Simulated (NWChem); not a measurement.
System: C₃H₆OSi; SMILES C1OC[SiH2]C=1

```xyz
11

C      0.7915     1.2111     0.0000
C      1.3464    -0.0176     0.0000
Si    -0.0334    -1.2451     0.0000
C     -1.3016     0.1988     0.0000
O     -0.5333     1.4113     0.0000
H      1.3392     2.1601     0.0000
H      2.4300    -0.1343     0.0000
H     -0.1469    -2.1268     1.2043
H     -0.1469    -2.1268    -1.2043
H     -1.9532     0.2127     0.8882
H     -1.9532     0.2127    -0.8882
```
Atoms are numbered in this order, from 1.

Program: NWChem. Structure relaxed at the PBE0/def2-SVP level. B3LYP is NWChem's, with the RPA form of VWN correlation. Level: B3LYP/def2-SVP with SMD (1 M gas to 1 M solution), gas-phase geometry. Reactions with the solvent are ignored.

Question: Predict the results for solvent ethanol. Quantities: solvation free energy (kcal/mol); cavity-dispersion-structure term (kcal/mol); dipole in solution (D).

Answer: 
```
Property                                     Value
-------------------------------------------  -----
solvation free energy (kcal/mol)              -1.8
cavity-dispersion-structure term (kcal/mol)    1.4
dipole in solution (D)                        0.31
```
